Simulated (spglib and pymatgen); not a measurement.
GdInPt4 in F-43m

```cif
data_Gd4In4Pt16
_chemical_formula_sum 'Gd4 In4 Pt16'
_space_group_name_H-M_alt 'F-43m'
_space_group_IT_number 216
_space_group_name_Hall 'F -4 2 3'
_cell_length_a 7.61261
_cell_length_b 7.61261
_cell_length_c 7.61261
_cell_angle_alpha 90.000
_cell_angle_beta 90.000
_cell_angle_gamma 90.000
loop_
_atom_site_label
_atom_site_type_symbol
_atom_site_symmetry_multiplicity
_atom_site_Wyckoff_symbol
_atom_site_fract_x
_atom_site_fract_y
_atom_site_fract_z
_atom_site_occupancy
Gd1 Gd 4 a 0.00000 0.00000 0.00000 1
In1 In 4 d 0.75000 0.75000 0.75000 1
Pt1 Pt 16 e 0.37548 0.37548 0.37548 1
```

### Question
What layers does a cut along (111) meet, and what is the surface unit cell?

### Answer
Surface mesh 5.383 Å × 5.383 Å, angle 120.0°, area 25.09 Å². The stacking repeats (up to a lateral shift) every 4.395 Å. Layers (atoms within 0.1 Å grouped), per mesh:

| layer | height (Å) | atoms | gap to next (Å) |
|---|---|---|---|
| 1 | 0.00 | Gd | 0.56 |
| 2 | 0.56 | Pt | 0.54 |
| 3 | 1.10 | In | 1.65 |
| 4 | 2.74 | Pt3 | 1.65 |

The structure is the DFT-relaxed one (GGA, GGA+U or r2SCAN) of Materials Project entry mp-1072097. (spglib and pymatgen; tolerance 0.01 Å.)
